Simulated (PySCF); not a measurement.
Gas-phase reaction: C2H6 + C → C3H6 (cyclic)

Method: PySCF energies (xtb for GFN2) plus ideal-gas RRHO corrections (1 bar). 'Table' is the NASA 1993 thermochemical table (part measured, part estimated). † marks an energy on the PBE0/def2-TZVP geometry and frequencies; other levels use their own. CCSD(T) freezes the core. 6-31G* has spherical d functions here. Open shells (unrestricted): C (multiplicity 3, electronic degeneracy 9); the rest are closed-shell singlets. GFN2 has no spin-polarisation term. Spin-orbit splitting is ignored; it lowers the true energy and changes the entropy of C. B3LYP is the form with VWN-RPA correlation. CCSD(T) isn't extrapolated to the basis-set limit; its ΔH°(298 K) is -553.9 kJ in def2-SVP and -555.6 kJ in def2-TZVPP. The harmonic model lacks anharmonicity and excited electronic states, which grow with temperature; levels with a mode under 35 cm⁻¹ are left out. Internal rotation in C2H6 is treated as a harmonic vibration of one conformer, which makes the entropy rough.

log10 K (1 bar standard state):

```json
[
 {"T (K)": "500", "table": "52.6", "B3LYP/6-31G*": "51.2", "CCSD(T)/def2-TZVPP†": "50.2", "GFN2-xTB": "78.5"},
 {"T (K)": "600", "table": "42.5", "B3LYP/6-31G*": "41.4", "CCSD(T)/def2-TZVPP†": "40.5", "GFN2-xTB": "64.0"},
 {"T (K)": "1000", "table": "22.2", "B3LYP/6-31G*": "21.6", "CCSD(T)/def2-TZVPP†": "21.0", "GFN2-xTB": "35.2"},
 {"T (K)": "1200", "table": "17.2", "B3LYP/6-31G*": "16.6", "CCSD(T)/def2-TZVPP†": "16.2", "GFN2-xTB": "28.0"},
 {"T (K)": "2500", "table": "4.1", "B3LYP/6-31G*": "3.8", "CCSD(T)/def2-TZVPP†": "3.6", "GFN2-xTB": "9.2"}
]
```
Ten kJ in ΔG° is worth 1.04 decades in K at 500 K and 0.21 at 2500 K.
